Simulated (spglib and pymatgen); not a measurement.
Space group P6₃/mmc (No. 194); a = b = 5.453 Å, c = 8.926 Å, α = β = 90.00°, γ = 120.00°

| atom | site | symmetry | x | y | z |
|---|---|---|---|---|---|
| Sm | 4f | 3m. | 0.3333 | 0.6667 | 0.0623 |
| Re | 2a | -3m. | 0.0000 | 0.0000 | 0.0000 |
| Re | 6h | mm2 | 0.3403 | 0.1701 | 0.2500 |

In the conventional cell, repeated periodically, the Sm atom at (0.3333, 0.6667, 0.0623) of the first cell is removed; no atom relaxes.

Give the symmetry of the changed crystal and its independent sites.

Trigonal, point group 3m (order 6, from 24), Pearson symbol hP11. Geometry alone; nothing is said of energy. Sites in one of the equivalent settings:

Space group P3m1 (No. 156); a = b = 5.4531 Å, c = 8.9256 Å, α = β = 90.00°, γ = 120.00°

| atom | site | symmetry | x | y | z |
|---|---|---|---|---|---|
| Sm | 1b | 3m. | 0.3333 | 0.6667 | 0.4377 |
| Sm | 1c | 3m. | 0.6667 | 0.3333 | 0.5623 |
| Sm | 1c | 3m. | 0.6667 | 0.3333 | 0.9377 |
| Re | 1a | 3m. | 0.0000 | 0.0000 | 0.5000 |
| Re | 1a | 3m. | 0.0000 | 0.0000 | 0.0000 |
| Re | 3d | .m. | 0.3403 | 0.1701 | 0.2500 |
| Re | 3d | .m. | 0.1701 | 0.3403 | 0.7500 |

Structure: Materials Project mp-1102035, relaxed with DFT. Worked out with spglib and pymatgen to 0.01 Å.
